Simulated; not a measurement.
gadolinium atom (Gd), multiplicity 9 (typed; the unrestricted solution is spin-contaminated) (core potentials on Gd); the program with R2SCAN/def2-SV(P).

The input:
Input for the program:
```yaml
crystal:
  periodic: [false, false, false]
  atoms:
    - {symbol: Gd, position_ang: [0.00000000, 0.00000000, 0.00000000]}
basis:
  gaussian:
    orbitals: def2-SV_P_.json
hamiltonian:
  xc: r2scan
magnetization: {spin_polarized: true, initial_magnetization: 8}
```
The basis file holds def2-SV(P) in the JSON format of the Basis Set Exchange.

The log (banner, timings and long lists left out):

```
Functional definition: r2SCAN
basis functions trapped inside cores are left out: 1
694 factors; their error is unknown
mean field evaluation 1: about -20825.8245 eV, gradient 2.7e1 eV
mean field evaluation 2: about -20808.8701 eV, gradient 1.1e2 eV
mean field evaluation 4: about -20827.0968 eV, gradient 2.9e0 eV
mean field evaluation 8: about -20827.1389 eV, gradient 1.1e-1 eV
mean field evaluation 16: about -20827.1390 eV, gradient 3.8e-4 eV
mean field evaluation 32: about -20826.5509 eV, gradient 6.7e0 eV
mean field evaluation 64: about -20827.1412 eV, gradient 6.0e-2 eV
mean field evaluation 96: about -20827.1385 eV, gradient 6.4e-2 eV
mean field evaluation 128: about -20817.9109 eV, gradient 6.2e1 eV
mean field evaluation 160: about -20824.1663 eV, gradient 6.5e0 eV
mean field evaluation 192: about -20827.1245 eV, gradient 1.2e0 eV
mean field evaluation 224: about -20827.0323 eV, gradient 1.5e0 eV
mean field evaluation 256: about -20827.1390 eV, gradient 4.1e-5 eV
mean field -20827.13905406 eV, -765.3832430950 hartree, gradient 8.9e-6 eV, S^2 20.194993; 17 other end points of the search recorded, 0 dependent functions left out
reference -20827.13909022 eV, -765.3832444239 hartree; 22, 14 occupied and 46, 54 virtual orbitals, 694 factors
Total energy: -20827.13909022 eV, -765.3832444239 hartree
```
